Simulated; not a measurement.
# Habitual settings against a tight run: NaAsF₆ (P1, 8 atoms in the cell)

Self-consistent single point.

```xyz
8
Lattice="0.0000 3.9830 3.9830 3.9830 0.0000 3.9830 3.9830 3.9830 0.0000" Properties=species:S:1:pos:R:3 pbc="T T T"
Na     3.9677     3.9895     3.9419
As     0.1516     0.0156    -0.1324
F      4.0031     4.0002     6.3366
F      3.8569     3.9168     1.8294
F      6.1932     3.8113     3.9502
F      1.7617     4.0463     3.9221
F      3.9874     6.2865     4.0695
F      3.9599     1.8152     3.9640
```

Computed with LDA (PW92), default PAW files made with PBE (plane waves).

Base settings: basis.ecutwfc = 420 eV; kpoints.mp_grid.grid = 4 4 4; hamiltonian.xc = lda; hamiltonian.pseudopotentials = {kind: paw} (the program's default PAW files); scf.occupations.method = fermi_dirac; scf.occupations.width = 0.01 eV.

Tight run (finer mesh or higher cutoff; not a proven limit): basis.ecutwfc: 420 eV → 590 eV; kpoints.mp_grid.grid: 4 4 4 → 6 6 6; scf.convergence.dr2_threshold: default (1e-07 eV) → 1e-09 eV. It gave top of the valence band (on the code's own zero) -0.71 eV; gap on the k-point mesh 3.78 eV; pressure 3.91 GPa; largest force (vector length) 14.642 eV/Å.

Quick runs, as changes from the base:
- A: the base itself
- B: basis.ecutwfc: 420 eV → 250 eV; kpoints.mp_grid.grid: 4 4 4 → 1 1 1; scf.occupations.method: fermi_dirac → methfessel_paxton; scf.occupations.width: 0.01 eV → 0.272 eV; kpoints.mp_grid.shift: default → 0.5 0.5 0.5
- C: basis.ecutwfc: 420 eV → 210 eV
- D: scf.convergence.dr2_threshold: default (1e-07 eV) → 0.001 eV

Gaps are read on each run's own mesh, which may miss the band edges.

The count of work is k-points × plane waves × bands × iterations; it is no time. 

Pressures in the table are the program's without its Pulay estimate, at a fixed set of plane waves; the tight run's value above holds the estimate.

The starting cell comes from a database of computed structures (which also holds hypothetical and non-ambient phases and stackings), without a prior relaxation at this level. Its atoms were displaced at random from the sites of space group no. 225. In the base run, with a pressure of about 4 GPa the cell is away from its equilibrium volume at this level. In the base run, forces exceed 1 eV/Å.

```csv
run,energy less tight (meV/atom),pressure less tight (GPa),largest miss in a force vector (eV/Å),gap on the mesh less tight (eV),count of work / tight
A,6.6,-0.82,0.004,-0.002,0.14
B,2294.9,-109.73,2.052,0.994,0.0020
C,7407.8,-271.38,4.988,-0.615,0.057
D,6.6,-0.82,0.004,-0.001,0.10
```

Among the runs at the tight run's level, the energy misses run from 6.6 to 7407.8 meV/atom.

Left out of this page: 4 runs of the series outside the window shown, repeating another row's setting, or not comparable.

Keys are those of the program.
